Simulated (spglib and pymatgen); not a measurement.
# Nb$_{5}$GaSn$_{2}$: one structure

```cif
data_Ga4Nb20Sn8
_chemical_formula_sum 'Nb20 Ga4 Sn8'
_space_group_name_H-M_alt 'I4/mcm'
_space_group_IT_number 140
_space_group_name_Hall '-I 4 2c'
_cell_length_a 10.69446
_cell_length_b 10.69446
_cell_length_c 5.18167
_cell_angle_alpha 90.000
_cell_angle_beta 90.000
_cell_angle_gamma 90.000
loop_
_atom_site_label
_atom_site_type_symbol
_atom_site_symmetry_multiplicity
_atom_site_Wyckoff_symbol
_atom_site_fract_x
_atom_site_fract_y
_atom_site_fract_z
_atom_site_occupancy
Nb1 Nb 4 b 0.00000 0.50000 0.25000 1
Nb2 Nb 16 k 0.07111 0.21712 0.00000 1
Ga1 Ga 4 a 0.00000 0.00000 0.25000 1
Sn1 Sn 8 h 0.33156 0.16844 0.00000 1
```

**Question.** List the strongest reflections for Ag Kα radiation (λ = 0.560885 Å).

**Answer.** Simulated powder pattern, Ag Kα, λ = 0.560885 Å (kinematic, ideal powder, no thermal factors, no anomalous dispersion; the 30 strongest lines at most, above 1 %, up to 2θ = 30°):

```json
[
 {"2θ (°)": "9.15", "I/Imax (%)": "6.5", "hkl": "(211)"},
 {"2θ (°)": "12.04", "I/Imax (%)": "4.3", "hkl": "(400)"},
 {"2θ (°)": "12.43", "I/Imax (%)": "19", "hkl": "(002)"},
 {"2θ (°)": "12.51", "I/Imax (%)": "26", "hkl": "(321)"},
 {"2θ (°)": "12.78", "I/Imax (%)": "16", "hkl": "(330)"},
 {"2θ (°)": "13.47", "I/Imax (%)": "35", "hkl": "(420)"},
 {"2θ (°)": "13.82", "I/Imax (%)": "34", "hkl": "(202)"},
 {"2θ (°)": "13.89", "I/Imax (%)": "100", "hkl": "(411)"},
 {"2θ (°)": "15.08", "I/Imax (%)": "23", "hkl": "(222)"},
 {"2θ (°)": "17.34", "I/Imax (%)": "5.4", "hkl": "(402)"},
 {"2θ (°)": "17.40", "I/Imax (%)": "10", "hkl": "(521)"},
 {"2θ (°)": "17.59", "I/Imax (%)": "6.6", "hkl": "(530)"},
 {"2θ (°)": "17.86", "I/Imax (%)": "9.8", "hkl": "(332)"},
 {"2θ (°)": "21.21", "I/Imax (%)": "9.7", "hkl": "(631)"},
 {"2θ (°)": "21.37", "I/Imax (%)": "9.8", "hkl": "(710)+(550)"},
 {"2θ (°)": "21.60", "I/Imax (%)": "10", "hkl": "(532)"},
 {"2θ (°)": "21.66", "I/Imax (%)": "5.5", "hkl": "(323)"},
 {"2θ (°)": "22.50", "I/Imax (%)": "25", "hkl": "(413)"},
 {"2θ (°)": "22.89", "I/Imax (%)": "5.4", "hkl": "(721)"},
 {"2θ (°)": "24.80", "I/Imax (%)": "8.9", "hkl": "(712)+(552)"},
 {"2θ (°)": "24.98", "I/Imax (%)": "7.4", "hkl": "(820)"},
 {"2θ (°)": "25.01", "I/Imax (%)": "7.6", "hkl": "(004)"},
 {"2θ (°)": "25.17", "I/Imax (%)": "14", "hkl": "(642)"},
 {"2θ (°)": "25.21", "I/Imax (%)": "5.4", "hkl": "(741)+(811)"},
 {"2θ (°)": "25.71", "I/Imax (%)": "6.0", "hkl": "(660)"},
 {"2θ (°)": "26.65", "I/Imax (%)": "5.3", "hkl": "(831)"},
 {"2θ (°)": "27.31", "I/Imax (%)": "9.0", "hkl": "(802)"},
 {"2θ (°)": "27.70", "I/Imax (%)": "4.3", "hkl": "(633)"},
 {"2θ (°)": "28.51", "I/Imax (%)": "7.6", "hkl": "(424)"},
 {"2θ (°)": "29.34", "I/Imax (%)": "4.3", "hkl": "(851)"}
]
```

Structure: Materials Project mp-17230, relaxed with DFT. Worked out with spglib and pymatgen to 0.01 Å.
